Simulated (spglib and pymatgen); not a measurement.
Space group Pnma (No. 62); a = 12.189 Å, b = 3.588 Å, c = 9.944 Å, α = β = γ = 90.00°

| atom | site | symmetry | x | y | z |
|---|---|---|---|---|---|
| Hf | 4c | .m. | 0.4955 | 0.2500 | 0.3358 |
| Hf | 4c | .m. | 0.2097 | 0.2500 | 0.4272 |
| Ni | 4c | .m. | 0.0175 | 0.7500 | 0.4040 |
| Ni | 4c | .m. | 0.2168 | 0.2500 | 0.1352 |
| Ni | 4c | .m. | 0.1651 | 0.2500 | 0.7252 |
| P | 4c | .m. | 0.3983 | 0.2500 | 0.1028 |
| P | 4c | .m. | 0.1450 | 0.7500 | 0.2386 |
| P | 4c | .m. | 0.1273 | 0.2500 | 0.9455 |

**Question.** Generate every atomic position in the conventional cell.

**Answer.** 32 atoms, in fractional coordinates:

```csv
atom,x,y,z
Hf,0.0045,0.7500,0.8358
Hf,0.4955,0.2500,0.3358
Hf,0.5045,0.7500,0.6642
Hf,0.9955,0.2500,0.1642
Hf,0.2097,0.2500,0.4272
Hf,0.2903,0.7500,0.9272
Hf,0.7097,0.2500,0.0728
Hf,0.7903,0.7500,0.5728
Ni,0.0175,0.7500,0.4040
Ni,0.4825,0.2500,0.9040
Ni,0.5175,0.7500,0.0960
Ni,0.9825,0.2500,0.5960
Ni,0.2168,0.2500,0.1352
Ni,0.2832,0.7500,0.6352
Ni,0.7168,0.2500,0.3648
Ni,0.7832,0.7500,0.8648
Ni,0.1651,0.2500,0.7252
Ni,0.3349,0.7500,0.2252
Ni,0.6651,0.2500,0.7748
Ni,0.8349,0.7500,0.2748
P,0.1017,0.7500,0.6028
P,0.3983,0.2500,0.1028
P,0.6017,0.7500,0.8972
P,0.8983,0.2500,0.3972
P,0.1450,0.7500,0.2386
P,0.3550,0.2500,0.7386
P,0.6450,0.7500,0.2614
P,0.8550,0.2500,0.7614
P,0.1273,0.2500,0.9455
P,0.3727,0.7500,0.4455
P,0.6273,0.2500,0.5545
P,0.8727,0.7500,0.0545
```

The structure is the DFT-relaxed one (GGA, GGA+U or r2SCAN) of Materials Project entry mp-1200507. Analysis: spglib and pymatgen, 0.01 Å.
